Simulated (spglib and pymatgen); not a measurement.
**K(Mo$_{3}$S$_{4}$)$_{2}$: one structure**

```
CELL_PARAMETERS angstrom
      4.65967     2.69026     3.91051
     -4.65967     2.69026     3.91051
      0.00000    -5.38052     3.91051
ATOMIC_POSITIONS crystal
  K  0.00000 0.00000 0.00000
  Mo 0.59090 0.43774 0.77299
  Mo 0.40910 0.56226 0.22701
  Mo 0.77299 0.59090 0.43774
  Mo 0.22701 0.40910 0.56226
  Mo 0.43774 0.77299 0.59090
  Mo 0.56226 0.22701 0.40910
  S  0.75497 0.75497 0.75497
  S  0.24503 0.24503 0.24503
  S  0.60079 0.87490 0.26795
  S  0.39921 0.12510 0.73205
  S  0.26795 0.60079 0.87490
  S  0.73205 0.39921 0.12510
  S  0.87490 0.26795 0.60079
  S  0.12510 0.73205 0.39921
```

Q: Give the reciprocal lattice vectors (with 2π) and the volume of the Brillouin zone.

A: rows in 1/Å:
```
 0.6742   0.3893   0.5356
-0.6742   0.3893   0.5356
 0.0000  -0.7785   0.5356
```

Zone volume 0.8433 Å⁻³.

Q: How many irreducible k-points remain of a Γ-centred 6×6×6 mesh, with time reversal?

A: 40 of 216.

The structure is the DFT-relaxed one (GGA, GGA+U or r2SCAN) of Materials Project entry mp-1103534. By spglib and pymatgen, symprec 0.01 Å.
